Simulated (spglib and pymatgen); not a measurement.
## LiMnGaF6 in P321

Space group P321 (No. 150); a = 8.8177 Å, b = 8.8177 Å, c = 4.7960 Å, α = 90.00°, β = 90.00°, γ = 120.00°

| atom | site | symmetry | x | y | z |
|---|---|---|---|---|---|
| Li | 3f | .2. | 0.7016 | 0.7016 | 0.5000 |
| Mn | 3e | .2. | 0.0000 | 0.6394 | 0.0000 |
| Ga | 1a | 32. | 0.0000 | 0.0000 | 0.0000 |
| Ga | 2d | 3.. | 0.6667 | 0.3333 | 0.4969 |
| F | 6g | 1 | 0.2102 | 0.1111 | 0.2221 |
| F | 6g | 1 | 0.5465 | 0.1255 | 0.2711 |
| F | 6g | 1 | 0.2329 | 0.4565 | 0.2819 |

The cell is strained by +2 % along [110]; perpendicular directions and fractional coordinates are kept.

Task: What space group results, and how do the sites split?

Result: Monoclinic, point group 2 (order 2, from 6), Pearson symbol mS54. Sites in one of the equivalent settings:

Space group C2 (No. 5); a = 15.2727 Å, b = 8.9941 Å, c = 4.7960 Å, α = 90.00°, β = 90.00°, γ = 90.00°

| atom | site | symmetry | x | y | z |
|---|---|---|---|---|---|
| Li | 4c | 1 | 0.1492 | 0.1492 | 0.5000 |
| Li | 2b | 2 | 0.5000 | 0.2016 | 0.5000 |
| Mn | 4c | 1 | 0.3197 | 0.3197 | 0.0000 |
| Mn | 2a | 2 | 0.0000 | 0.3606 | 0.0000 |
| Ga | 2a | 2 | 0.0000 | 0.0000 | 0.0000 |
| Ga | 4c | 1 | 0.3333 | 0.0000 | 0.5031 |
| F | 4c | 1 | 0.3949 | 0.4939 | 0.2221 |
| F | 4c | 1 | 0.0495 | 0.1607 | 0.2221 |
| F | 4c | 1 | 0.0556 | 0.8454 | 0.2221 |
| F | 4c | 1 | 0.0628 | 0.5162 | 0.2711 |
| F | 4c | 1 | 0.2267 | 0.6477 | 0.2711 |
| F | 4c | 1 | 0.2105 | 0.3360 | 0.2711 |
| F | 4c | 1 | 0.2717 | 0.4953 | 0.7181 |
| F | 4c | 1 | 0.1118 | 0.3447 | 0.7181 |
| F | 4c | 1 | 0.3835 | 0.1599 | 0.2819 |

The structure is the DFT-relaxed one (GGA, GGA+U or r2SCAN) of Materials Project entry mp-504460. Analysis: spglib and pymatgen, 0.01 Å.
